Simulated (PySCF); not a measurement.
Gas-phase reaction: 3 SnHCl3 ⇌ SnH3Cl + 2 SnCl4

Method: PySCF energies plus ideal-gas RRHO corrections (1 bar). † marks an energy on the PBE0/def2-TZVP geometry and frequencies; other levels use their own. CCSD(T) freezes the core. All species are closed-shell singlets. B3LYP is the form with VWN-RPA correlation. Sn: scalar-relativistic def2 core potential, no spin-orbit coupling. SnHCl3, SnH3Cl: computed as isolated molecules; such fragments, hydroxides, amides, oligomers or adducts are transient or little studied in the gas. CCSD(T) isn't extrapolated to the basis-set limit.

```
level              ΔH°(298 K), kJ
-----------------  --------------
B3LYP/def2-TZVP†               27
BLYP/def2-TZVP†                27
CCSD(T)/def2-SVP†              17
PBE/def2-SVP                    ?
PBE/def2-TZVP†                  ?
PBE0/def2-QZVP†                 ?
r2SCAN/def2-TZVP†              25
```

Q: What belongs in the gaps?

A: 
- PBE/def2-SVP, ΔH°(298 K), kJ: 25
- PBE/def2-TZVP†, ΔH°(298 K), kJ: 26
- PBE0/def2-QZVP†, ΔH°(298 K), kJ: 27
